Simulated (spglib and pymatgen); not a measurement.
**YMnO3 in P6₃/mmc**

Space group P6₃/mmc (No. 194); a = 3.5821 Å, b = 3.5821 Å, c = 11.2536 Å, α = 90.00°, β = 90.00°, γ = 120.00°

```tsv
atom	site	symmetry	x	y	z
Y	2a	-3m.	0.0000	0.0000	0.0000
Mn	2c	-6m2	0.3333	0.6667	0.2500
O	4f	3m.	0.3333	0.6667	0.0845
O	2b	-6m2	0.0000	0.0000	0.2500
```

In the conventional cell, repeated periodically, the O atom at (0.0000, 0.0000, 0.2500) of the first cell is replaced by Sc; no atom relaxes.

Q: What space group results, and how do the sites split?

A: Hexagonal, point group -6m2 (order 12, from 24), Pearson symbol hP10. Geometry alone; nothing is said of energy. Sites in one of the equivalent settings:

Space group P-6m2 (No. 187); a = 3.582 Å, b = 3.582 Å, c = 11.254 Å, α = 90.00°, β = 90.00°, γ = 120.00°

| atom | site | symmetry | x | y | z |
|---|---|---|---|---|---|
| Y | 2g | 3m. | 0.0000 | 0.0000 | 0.2500 |
| Mn | 1f | -6m2 | 0.6667 | 0.3333 | 0.5000 |
| Mn | 1c | -6m2 | 0.3333 | 0.6667 | 0.0000 |
| O | 2h | 3m. | 0.3333 | 0.6667 | 0.1655 |
| O | 2i | 3m. | 0.6667 | 0.3333 | 0.3345 |
| Sc | 1a | -6m2 | 0.0000 | 0.0000 | 0.0000 |
| O | 1b | -6m2 | 0.0000 | 0.0000 | 0.5000 |

The structure is the DFT-relaxed one (GGA, GGA+U or r2SCAN) of Materials Project entry mp-19227. By spglib and pymatgen, symprec 0.01 Å.
